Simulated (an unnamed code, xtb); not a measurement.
Spectroscopic constants of NiH+, multiplicity 3 (lowest of 2S+1 = 1, 3, 5 at CCSD(T)/def2-TZVPP on PBE0 minima; our sources give no spin for the ground state, which may be another). No spin–orbit coupling. Ni is treated without relativity. The T1 diagnostic near the minimum is 0.060, so single-reference values are doubtful.

Constants: fifth-degree fit in 1/R to seven points, most abundant isotopes. In def2 and cc sets the state is the lowest found near the PBE0 minimum, followed along R.

Correlated levels freeze the inner cores; with def2 sets outer-core shells near the valence are correlated too. CBS: X⁻³ extrapolation of the correlation energy, Hartree–Fock from the larger set.

Programs: unnamed code; xtb for the GFN methods. Each number belongs to the level named beside it. The GFN methods have no spin term and hold the electronic entropy of 300 K.

```json
[
 {"level": "GFN1-xTB", "r_e (Å)": "1.432", "ω_e (cm⁻¹)": "___", "ω_e x_e (cm⁻¹)": "47"},
 {"level": "r2SCAN/def2-TZVPP", "r_e (Å)": "1.472", "ω_e (cm⁻¹)": "2007", "ω_e x_e (cm⁻¹)": "34"},
 {"level": "PBE0/def2-TZVPP", "r_e (Å)": "1.479", "ω_e (cm⁻¹)": "1984", "ω_e x_e (cm⁻¹)": "33"},
 {"level": "BHLYP/def2-TZVPP", "r_e (Å)": "1.494", "ω_e (cm⁻¹)": "1999", "ω_e x_e (cm⁻¹)": "28"},
 {"level": "wB97X-V/def2-TZVPP", "r_e (Å)": "1.477", "ω_e (cm⁻¹)": "2011", "ω_e x_e (cm⁻¹)": "36"},
 {"level": "B2PLYP/def2-TZVPP", "r_e (Å)": "1.448", "ω_e (cm⁻¹)": "2095", "ω_e x_e (cm⁻¹)": "27"},
 {"level": "CCSD(T)/def2-QZVPP", "r_e (Å)": "1.460", "ω_e (cm⁻¹)": "2117", "ω_e x_e (cm⁻¹)": "37"},
 {"level": "CCSD(T)/CBS(def2-TZVPP, def2-QZVPP)", "r_e (Å)": "___", "ω_e (cm⁻¹)": "___", "ω_e x_e (cm⁻¹)": "44"}
]
```

Question: Some entries are withheld; supply them.

Answer: 
- CCSD(T)/CBS(def2-TZVPP, def2-QZVPP), r_e (Å): 1.456
- CCSD(T)/CBS(def2-TZVPP, def2-QZVPP), ω_e (cm⁻¹): 2183
- GFN1-xTB, ω_e (cm⁻¹): 1663

Doubts at one or more of the structures used: T1 above 0.05 (CCSD(T)/def2-QZVPP, CCSD(T)/CBS(def2-TZVPP, def2-QZVPP)).
